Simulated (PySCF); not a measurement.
Gas-phase reaction: 2 GeCl2 + 2 GeH3 ⇌ 4 GeHCl + H2

Energies from PySCF (xtb for GFN2), thermal terms from the rigid-rotor harmonic-oscillator model, ideal gas at 1 bar. † marks an energy on the PBE0/def2-TZVP geometry and frequencies; other levels use their own. 6-31G* has spherical d functions here. Open shells (unrestricted): GeH3 (multiplicity 2); the rest are closed-shell singlets. GFN2 has no spin-polarisation term. Ge: all electrons, no relativistic terms. GeH3, GeHCl: computed as isolated molecules; such fragments, hydroxides, amides, oligomers or adducts are transient or little studied in the gas. The harmonic model lacks anharmonicity and excited electronic states, which grow with temperature; levels with a mode under 35 cm⁻¹ are left out.

ΔH° and ΔS° at 298 K: BLYP/def2-TZVP† 52 kJ, 138 J/K; GFN2-xTB -127 kJ, 138 J/K; HF/6-31G* 135 kJ, 140 J/K; M06-2X/def2-TZVP† 104 kJ, 138 J/K; PBE/def2-SVP 114 kJ, 137 J/K.

With the heat capacities included, give log10 K (1 bar) at 500, 800, 1600, 1800, 2000 K from BLYP/def2-TZVP†, GFN2-xTB, HF/6-31G*, M06-2X/def2-TZVP†, PBE/def2-SVP.


```csv
T (K),BLYP/def2-TZVP†,GFN2-xTB,HF/6-31G*,M06-2X/def2-TZVP†,PBE/def2-SVP
500,1.8,20.6,-6.8,-3.6,-4.7
800,3.9,15.7,-1.4,0.5,-0.2
1600,5.6,11.6,3.0,3.9,3.5
1800,5.7,11.1,3.5,4.2,3.9
2000,5.8,10.7,3.8,4.5,4.2
```
